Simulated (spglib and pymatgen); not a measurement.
## DyHo: one structure

A powder of DyHo is hexagonal.

Simulated powder pattern, Fe Kα, λ = 1.93735 Å (kinematic, ideal powder, no thermal factors, no anomalous dispersion; the 18 strongest lines at most, above 1 %, up to 2θ = 90°):

| 2θ (°) | I/Imax (%) |
|---|---|
| 36.32 | 24 |
| 39.35 | 26 |
| 41.50 | 100 |
| 54.62 | 16 |
| 65.35 | 19 |
| 72.80 | 21 |
| 77.13 | 3.0 |
| 79.03 | 23 |
| 80.44 | 16 |
| 84.64 | 3.3 |

Q: Assign Miller indices and find the cell.

A: Centring P, a = 3.588 Å, b = 3.588 Å, c = 5.755 Å, α = 90.00°, β = 90.00°, γ = 120.00°. Lines: 36.32° (1 0 -1 0), 39.35° (0002), 41.50° (1 0 -1 1), 54.62° (1 0 -1 2), 65.35° (1 1 -2 0), 72.80° (1 0 -1 3), 77.13° (2 0 -2 0), 79.03° (1 1 -2 2), 80.44° (2 0 -2 1), 84.64° (0004). The structure behind the pattern has space group P-6m2 (No. 187); the lines alone need not fix it.

Coordinates from mp-1225502 of the Materials Project (computed, not measured). By spglib and pymatgen, symprec 0.01 Å.
